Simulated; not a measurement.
C2H4GeO, SMILES `[CH3][Ge][CH]=O` (excited triplet; C–Ge–C–O torsion 0°) (charge 0, multiplicity 3). This triplet is an excited state, 0.83 eV above the relaxed singlet at the level frozen-core CCSD(T)/cc-pVDZ // B3LYP-D3(BJ)/def2-TZVP.

All values below come from B3LYP/cc-pVTZ // B3LYP-D3(BJ)/def2-TZVP.

Input for the program:
```yaml
crystal:
  periodic: [false, false, false]
  atoms:
    - { symbol: C, position_ang: [-1.392981, -0.149846, 0.042489] }
    - { symbol: Ge, position_ang: [0.123018, 0.827348, 0.902895] }
    - { symbol: C, position_ang: [1.806224, 0.234039, -0.01065] }
    - { symbol: O, position_ang: [1.699043, -0.579157, -0.899625] }
    - { symbol: H, position_ang: [-1.41888, 0.08106, -1.022819] }
    - { symbol: H, position_ang: [-2.331194, 0.154368, 0.503734] }
    - { symbol: H, position_ang: [-1.255904, -1.224008, 0.170147] }
    - { symbol: H, position_ang: [2.770675, 0.656195, 0.313828] }
basis:
  gaussian: { orbitals: cc-pVTZ }
hamiltonian:
  xc: b3lyp
magnetization:
  spin_polarized: true
  initial_magnetization: 2
```

Output:

```
Functional definition: B3LYP
1149 factors; their error is unknown
mean field evaluation 1: about -60691.8311 eV, gradient 5.6e1 eV
mean field evaluation 2: about -60598.5884 eV, gradient 1.3e2 eV
mean field evaluation 4: about -60704.5293 eV, gradient 1.9e1 eV
mean field evaluation 8: about -60705.9864 eV, gradient 4.7e-1 eV
mean field evaluation 16: about -60706.1493 eV, gradient 2.3e-3 eV
mean field -60706.14928461 eV, -2230.9098381034 hartree, gradient 4.3e-6 eV, S^2 2.006142; 2 other end points of the search recorded, 0 dependent functions left out
reference -60706.14952393 eV, -2230.9098468986 hartree; 29, 27 occupied and 160, 162 virtual orbitals, 1149 factors
Total energy: -60706.14952393 eV, -2230.9098468986 hartree
```
